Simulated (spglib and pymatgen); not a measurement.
## MgAu$_{2}$ in C2/m

Space group C2/m (No. 12); a = 10.2575 Å, b = 3.0790 Å, c = 7.3980 Å, α = γ = 90.00°, β = 111.27°

```json
[
 {"atom": "Mg", "site": "4i", "symmetry": "m", "x": "0.0185", "y": "0.0000", "z": "0.2682"},
 {"atom": "Au", "site": "4i", "symmetry": "m", "x": "0.1500", "y": "0.5000", "z": "0.0558"},
 {"atom": "Au", "site": "4i", "symmetry": "m", "x": "0.3352", "y": "0.0000", "z": "0.4000"}
]
```

Q: Do the factor-group analysis of the Γ-point phonons.

A: Point group 2/m, 6 atoms in the primitive cell, 18 modes. Γ = 6Ag + 3Bg + 3Au + 6Bu. Acoustic: Au + 2Bu. IR active: 2Au + 4Bu. Raman active: 6Ag + 3Bg. Silent: none. (Labels as in phonopy's character tables, standard setting.)

Structure: Materials Project mp-1185854, relaxed with DFT. By spglib and pymatgen, symprec 0.01 Å.
